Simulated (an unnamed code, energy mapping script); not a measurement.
# InGaCoS4 monolayer: energy mapping under PBE+U (3.5 eV)

Aim: the exchange couplings of InGaCoS4 monolayer from the energies of a few collinear orders, and the ordering temperature that they give.

Program: the unnamed code. Level of theory: PBE with U = 3.5 eV on Co d, ortho-atomic projectors; plane waves, U on orthogonalised atomic orbitals unless named otherwise, collinear spin, no spin–orbit coupling. Results are calculated unless marked as measured.

This is a report of a sequence of runs, with most program output left out.

### 1. The starting structure

The cell holds 7 atoms: 1 In, 4 S, 1 Co and 1 Ga. Cell: a = 3.693 Å, b = 3.693 Å, c = 24.188 Å, α = 90.0°, β = 90.0°, γ = 120.0°. It derives from InGaCoS4. one layer cut from the bulk crystal, unrelaxed, 15 A of vacuum. Vacuum lies along c.

As a file:

```cif
data_structure
_symmetry_space_group_name_H-M 'P 1'
_symmetry_Int_Tables_number 1
_cell_length_a 3.6932
_cell_length_b 3.6932
_cell_length_c 24.1883
_cell_angle_alpha 90.000
_cell_angle_beta 90.000
_cell_angle_gamma 120.000
_cell_volume 285.72
loop_
_atom_site_label
_atom_site_type_symbol
_atom_site_fract_x
_atom_site_fract_y
_atom_site_fract_z
_atom_site_occupancy
In1 In 0.00000 0.00000 0.63623 1
S2 S 0.33333 0.66667 0.68993 1
S3 S 0.00000 0.00000 0.53379 1
Co4 Co 0.66667 0.33333 0.48918 1
S5 S 0.33333 0.66667 0.44620 1
Ga6 Ga 0.33333 0.66667 0.35233 1
S7 S 0.00000 0.00000 0.31007 1
```

The cell comes from a database of computed structures, and need not be the one that the compound takes in experiment.

A Hubbard U penalises fractional filling of the shell. It raises the cost of virtual hops to the neighbours, so couplings that rest on such hops usually weaken.

### 2. Which atoms carry moments

One run in the crystal's own cell, under PBE with U = 3.15 eV on Co d, ortho-atomic projectors, shows which elements keep a moment. Transition or f elements with 0.3 μB or more enter the spin model; moments induced on other atoms do not.

File input.yaml:

```yaml
crystal:
  lattice:
    - [3.693168899, -2.89e-07, 0.0]
    - [-1.8465842, 3.198378232, 0.0]
    - [0.0, 0.0, 24.18827]
  atoms:
    - { symbol: In, position: [0.0, 0.0, 0.636235] }
    - { symbol: S, position: [0.333333333, 0.666666667, 0.689932] }
    - { symbol: S, position: [0.0, 0.0, 0.533794] }
    - { symbol: Co, position: [0.666666667, 0.333333333, 0.489178], spin: 3.0 }
    - { symbol: S, position: [0.333333333, 0.666666667, 0.446204] }
    - { symbol: Ga, position: [0.333333333, 0.666666667, 0.352331] }
    - { symbol: S, position: [0.0, 0.0, 0.310068] }
magnetization:
  spin_polarized: true
kpoints:
  mp_grid: { grid: [8, 8, 1] }
hamiltonian:
  xc: pbe
  hubbard:
    sites: [{ species: Co, l: d, u_eff: 3.15 }]
    projectors: ortho-atomic
scf:
  occupations: { method: fermi_dirac, width: 0.05 }
output:
  eigenvalues: true
```

Run with:

```sh
$ dft run input.yaml --threads 4 --pin off --max-ram 8192MiB --backend cpu --events-out ev --progress --plain --runs-dir out
```

The job ended after 65 s (4 threads of Arm Neoverse V1, shared host; peak memory 1.1 GiB; 4.2 min of CPU time).

Spin moment in the sphere by atom:

| atom | spin moment in the sphere (μB) |
| --- | --- |
| In1 | 0.01 |
| S2 | 0.01 |
| S3 | -0.12 |
| Co4 | 1.23 |
| S5 | -0.10 |
| Ga6 | 0.00 |
| S7 | 0.00 |

The run ends ferromagnetic; Co carries the moments.

### 3. Seed run in the crystal's own cell

A corrected shell can settle in several orbital fillings. One parallel run, with an occupation width a fifth wider than the orders use, therefore is to supply the occupation matrices. All orders start from them.

Changes to input.yaml since step 2:

```diff
@@ -16,3 +16,3 @@
 kpoints:
-  mp_grid: { grid: [8, 8, 1] }
+  mp_grid: { grid: [11, 11, 1] }
 hamiltonian:
@@ -20,6 +20,6 @@
   hubbard:
-    sites: [{ species: Co, l: d, u_eff: 3.15 }]
+    sites: [{ species: Co, l: d, u_eff: 3.5 }]
     projectors: ortho-atomic
 scf:
-  occupations: { method: fermi_dirac, width: 0.05 }
+  occupations: { method: fermi_dirac, width: 0.06 }
 output:
```

Run time: 4.2 min. Hardware: 4 threads; peak memory 1.6 GiB.

This step gave:

| Property | Result |
| --- | --- |
| final state | ferromagnetic |
| electrons in the corrected shells | 7.840 e |
| largest moment | 1.26 μB |

### 4. Order 1: parallel, cell A of 14 atoms

The parallel order is the zero of energy for this cell and mesh.

File input.yaml:

```yaml
crystal:
  lattice:
    - [3.693168899, -2.89e-07, 0.0]
    - [-3.6931684, 6.396756464, 0.0]
    - [0.0, 0.0, 24.18827]
  atoms:
    - { symbol: In, position: [0.0, 0.0, 0.636235] }
    - { symbol: In, position: [0.0, 0.5, 0.636235] }
    - { symbol: S, position: [0.333333333, 0.333333334, 0.689932] }
    - { symbol: S, position: [0.333333333, 0.833333333, 0.689932] }
    - { symbol: S, position: [0.0, 0.0, 0.533794] }
    - { symbol: S, position: [0.0, 0.5, 0.533794] }
    - { symbol: Co, position: [0.666666667, 0.166666666, 0.489178], spin: 3.0 }
    - { symbol: Co, position: [0.666666667, 0.666666667, 0.489178], spin: 3.0 }
    - { symbol: S, position: [0.333333333, 0.333333334, 0.446204] }
    - { symbol: S, position: [0.333333333, 0.833333333, 0.446204] }
    - { symbol: Ga, position: [0.333333333, 0.333333334, 0.352331] }
    - { symbol: Ga, position: [0.333333333, 0.833333333, 0.352331] }
    - { symbol: S, position: [0.0, 0.0, 0.310068] }
    - { symbol: S, position: [0.0, 0.5, 0.310068] }
magnetization:
  spin_polarized: true
kpoints:
  mp_grid: { grid: [12, 6, 1] }
hamiltonian:
  xc: pbe
  hubbard:
    sites:
      - { species: Co, l: d, u_eff: 3.5 }
      - { site: 6, l: d, u_eff: 3.5, starting_ns: [{ spin: up, occupation_matrix: co4_major }, { spin: down, occupation_matrix: co4_minor }] }
      - { site: 7, l: d, u_eff: 3.5, starting_ns: [{ spin: up, occupation_matrix: co4_major }, { spin: down, occupation_matrix: co4_minor }] }
    projectors: ortho-atomic
    occupation_matrices:
      co4_major:
        matrix:
          - [0.972, 0.0, 0.0, 0.0, 0.0]
          - [0.0, 0.888, 0.0, 0.0, -0.07]
          - [0.0, 0.0, 0.888, -0.07, 0.0]
          - [0.0, 0.0, -0.07, 0.906, 0.0]
          - [0.0, -0.07, 0.0, 0.0, 0.906]
      co4_minor:
        matrix:
          - [0.962, 0.0, 0.0, 0.0, 0.0]
          - [0.0, 0.45, 0.0, 0.0, -0.363]
          - [0.0, 0.0, 0.45, -0.363, 0.0]
          - [0.0, 0.0, -0.363, 0.709, 0.0]
          - [0.0, -0.363, 0.0, 0.0, 0.709]
scf:
  occupations: { method: fermi_dirac, width: 0.05 }
output:
  eigenvalues: true
  write_density: true
  write_potential: true
  elf: true
  volumetric_format: npy
```

Run time: 2.5 min. Hardware: 4 threads; peak memory 3.3 GiB.

Spin moment in the sphere by atom:

| atom | spin moment in the sphere (μB) |
| --- | --- |
| In1 | 0.01 |
| In2 | 0.01 |
| S3 | 0.01 |
| S4 | 0.01 |
| S5 | -0.13 |
| S6 | -0.13 |
| Co7 | 1.26 |
| Co8 | 1.26 |
| S9 | -0.11 |
| S10 | -0.11 |
| Ga11 | 0.00 |
| Ga12 | 0.00 |
| S13 | 0.00 |
| S14 | 0.00 |

The run ends ferromagnetic.

Spin density in the cb plane at fractional x = 0.333, with atoms of S and Ga within 0.2 Å of it.

Ten even steps from '0' (-4.23 × 1e-2 e/Å³) to '9' (2.14 × 1e-2 e/Å³), each cell a mean:
```
66666666666666666666666666654224666556666666
66666666666666666666666667653004666666666666
66666666666666666666666567655456766666666666
66666666666666666666666567665567766666666666
66666666666666666666666667653004666666666666
66666666666666666666666666653124666556666666
66666666666666666666666666665556776445667766
66666666666666666666666666666666797334667766
66666666666666666666666666666666797334667766
66666666666666666666666666665556776445667766
66666666666666666666666666654224666556666666
66666666666666666666666667653004666666666666
66666666666666666666666567655456766666666666
66666666666666666666666567665567766666666666
66666666666666666666666667653004666666666666
66666666666666666666666666653124666556666666
66666666666666666666666666665556776445667766
66666666666666666666666666666666797434667766
66666666666666666666666666666666797334667776
66666666666666666666666666665556776445667766
```
Columns run along c (16.0 Å, from fractional 0.00 to 0.66 of the cell), rows up along b (7.4 Å). Atoms in or near the plane, at fractional coordinates: S at (0.45, 0.33), S at (0.45, 0.83), Ga at (0.35, 0.33), Ga at (0.35, 0.83).

ELF in the cb plane at fractional x = 0.333, with atoms of S and Ga within 0.2 Å of it. It is the smooth field of the valence electrons, not physical close to the nuclei.

Ten even steps from '0' (0.00) to '9' (0.84), each cell a mean:
```
00000000000000000134553222468997312443111235
00000000000000000001222123589899721110001248
00000000000000000001221002698238830000000258
00000000000000000001120002697227830000000258
00000000000000000001222113599789720010000258
00000000000000000123443222468998412332111236
00000000000000002456776421135653224775322222
00000000000000013678887520001221126997432222
00000000000000013678887520001111126997532222
00000000000000002467776421124553225776322222
00000000000000000134553322468997312443111235
00000000000000000011222123589899621111001248
00000000000000000001221002698238830000000258
00000000000000000001120002697227830000000258
00000000000000000001222113599889720010000258
00000000000000000123443222468998412332111235
00000000000000002456776421135653224775322222
00000000000000013578887520001221126997432222
00000000000000013678887520001111126997532222
00000000000000012467776421124553125776322222
```
Columns run along c (16.0 Å, from fractional 0.00 to 0.66 of the cell), rows up along b (7.4 Å). Atoms in or near the plane, at fractional coordinates: S at (0.45, 0.33), S at (0.45, 0.83), Ga at (0.35, 0.33), Ga at (0.35, 0.83).

### 5. Order 2: compensated +−, cell A of 14 atoms

This order reverses 4 of the 6 neighbours at 3.69 Å, counted for an average magnetic atom.

Changes to input.yaml since step 4:

```diff
@@ -13,3 +13,3 @@
     - { symbol: Co, position: [0.666666667, 0.166666666, 0.489178], spin: 3.0 }
-    - { symbol: Co, position: [0.666666667, 0.666666667, 0.489178], spin: 3.0 }
+    - { symbol: Co, position: [0.666666667, 0.666666667, 0.489178], spin: -3.0 }
     - { symbol: S, position: [0.333333333, 0.333333334, 0.446204] }
@@ -30,3 +30,3 @@
       - { site: 6, l: d, u_eff: 3.5, starting_ns: [{ spin: up, occupation_matrix: co4_major }, { spin: down, occupation_matrix: co4_minor }] }
-      - { site: 7, l: d, u_eff: 3.5, starting_ns: [{ spin: up, occupation_matrix: co4_major }, { spin: down, occupation_matrix: co4_minor }] }
+      - { site: 7, l: d, u_eff: 3.5, starting_ns: [{ spin: up, occupation_matrix: co4_minor }, { spin: down, occupation_matrix: co4_major }] }
     projectors: ortho-atomic
```

It took 4 min on 4 threads; peak memory 3.3 GiB.

Spin moment in the sphere by atom:

| atom | spin moment in the sphere (μB) |
| --- | --- |
| In1 | 0.01 |
| In2 | -0.01 |
| S3 | -0.01 |
| S4 | 0.01 |
| S5 | -0.02 |
| S6 | 0.02 |
| Co7 | 1.28 |
| Co8 | -1.28 |
| S9 | -0.01 |
| S10 | 0.01 |
| Ga11 | 0.00 |
| Ga12 | 0.00 |
| S13 | 0.00 |
| S14 | 0.00 |

The run ends antiferromagnetic, 100.37 meV a magnetic atom above the parallel order of its cell (energies taken at zero occupation width, not the printed F).

Spin density in the cb plane at fractional x = 0.333, with atoms of S and Ga within 0.2 Å of it.

Ten even steps from '0' (-2.75 × 1e-2 e/Å³) to '9' (2.73 × 1e-2 e/Å³), each cell a mean:
```
55555555555555555444555444444223444344555555
55555555555555555555554444455201344445555555
55555555555555555555554554456521345555555555
55555555555555555555555554443344455555555555
55555555555555555555555444431145555555555555
55555555555555555555455554443345555544555555
55555555555555555555445555544554444544455555
55555555555555555555554555555555413665554445
55555555555555555555554555555555414776544445
55555555555555555555555555555655445776544445
55555555555555555555555555555776555665544445
55555555555555555555555555544798655554444454
55555555555555555555555445543478654444444454
55555555555555555555545445556655544444444444
55555555555555555555544555568854444444444454
55555555555555555555555555556654444455444454
55555555555555555555555544555545555455544455
55555555555555555444455544444444586334455555
55555555555555555444455544444444585223455555
55555555555555555444455444444445554223455555
```
Columns run along c (16.0 Å, from fractional 0.00 to 0.66 of the cell), rows up along b (7.4 Å). Atoms in or near the plane, at fractional coordinates: S at (0.45, 0.33), S at (0.45, 0.83), Ga at (0.35, 0.33), Ga at (0.35, 0.83).

ELF in the cb plane at fractional x = 0.333, with atoms of S and Ga within 0.2 Å of it. It is the smooth field of the valence electrons, not physical close to the nuclei.

Values, 11 rows by 16 columns, each cell a mean:
```
0.00 0.00 0.03 0.18 0.34 0.21 0.46 0.78 0.52 0.21 0.18 0.12 0.49 0.80 0.78 0.30
0.00 0.00 0.00 0.04 0.18 0.07 0.57 0.37 0.60 0.06 0.02 0.08 0.61 0.34 0.88 0.48
0.00 0.00 0.01 0.08 0.23 0.15 0.52 0.69 0.61 0.10 0.08 0.09 0.58 0.69 0.85 0.40
0.00 0.00 0.09 0.42 0.57 0.30 0.23 0.54 0.28 0.43 0.40 0.18 0.28 0.57 0.45 0.11
0.00 0.01 0.19 0.62 0.69 0.35 0.05 0.15 0.17 0.60 0.57 0.23 0.20 0.16 0.05 0.01
0.00 0.00 0.08 0.37 0.53 0.29 0.29 0.62 0.33 0.40 0.36 0.17 0.32 0.65 0.54 0.14
0.00 0.00 0.01 0.07 0.21 0.13 0.55 0.62 0.61 0.09 0.06 0.09 0.59 0.62 0.86 0.42
0.00 0.00 0.00 0.04 0.18 0.08 0.57 0.42 0.61 0.06 0.03 0.08 0.61 0.39 0.88 0.47
0.00 0.00 0.03 0.22 0.38 0.23 0.41 0.77 0.47 0.24 0.22 0.13 0.45 0.79 0.73 0.26
0.00 0.01 0.16 0.57 0.67 0.34 0.09 0.25 0.18 0.56 0.54 0.21 0.21 0.27 0.15 0.02
0.00 0.01 0.15 0.55 0.66 0.34 0.12 0.32 0.19 0.55 0.51 0.21 0.22 0.34 0.21 0.03
```
Columns run along c (16.0 Å, from fractional 0.14 to 0.80 of the cell), rows up along b (7.4 Å). Atoms in or near the plane, at fractional coordinates: S at (0.69, 0.33), S at (0.69, 0.83), S at (0.45, 0.33), S at (0.45, 0.83), Ga at (0.35, 0.33), Ga at (0.35, 0.83).

### 6. The fit

Each energy difference is a sum of couplings weighted by the pairs that the order reverses. A few near shells are fitted to the differences by least squares. Energies are those extrapolated to zero occupation width, not the free energies F.

Energies from the parallel order of the same cell:

| order | atoms | energy (meV a magnetic atom) | moments (μB) | moments kept as typed | opposed neighbours at 3.69 Å |
| --- | --- | --- | --- | --- | --- |
| parallel | 14 | 0.00 | 1.26 | yes | 0 |
| compensated +− | 14 | 100.37 | 1.28 | yes | 4 |

Fitted to E = −Σ J e·e over ordered pairs of unit vectors (J > 0 favours parallel moments):

| pair | distance (Å) | neighbours | J (meV) |
| --- | --- | --- | --- |
| Co–Co | 3.69 | 6 | 12.5 |

These orders cannot tell some unfitted shells from fitted ones: the value at 3.69 Å holds J(3.69) + J(6.40); other unfitted shells add to the values wholly or in part. No temperature is drawn.

Limits of this fit: one energy difference fixes this value, which holds the part of every shell that the order reverses.

### 7. Outcome

| Quantity | Value |
| --- | --- |
| lowest order tried | parallel |
| largest fitted value (a combination of shells), Co–Co at 3.69 Å | 12.5 meV |

Of the orders tried, InGaCoS4 monolayer prefers parallel moments under PBE+U (3.5 eV). Orders that were not tried, spirals among them, may lie lower. The largest fitted value is 13 meV, at 3.69 Å. It is a combination of shells that these orders cannot split, so neither its size nor its sign can be laid on that pair alone. The orders also reverse pairs at 6.40 Å, which are not fitted, so the fitted values hold their part too. No fitted order reverses the pairs at 7.39 Å, so their coupling is unknown and is set to zero in the model. 1 energy difference fixes 1 coupling with none to spare, so the fit tests nothing. In the fitted orders moments change by up to 1.7 % against the parallel run of the same cell, so their size stays put. Every order is gapless on its mesh at this level. In a metal exchange reaches farther, and a short model of fixed moments is less apt; where the compound is in fact an insulator, these couplings come from a wrongly metallic state. With a near shell that the orders cannot separate, no temperature is given.

[Logs and program files are shortened in this print: banners, set-up blocks, solver, clock and traceback lines can be left out without a mark of their own.]

[Logs are printed without paths, hosts, clocks, repeated set-up lines and the standing remarks that a program may print on its own settings, such as how far it seeks lower states.]

[Hosts, paths, dates, database ids (printed as entryN), source tags and the programs' standing remarks are cut or masked in the printed files.]

[Where a cell is said to come from a database of computed structures, the database is the Materials Project.]
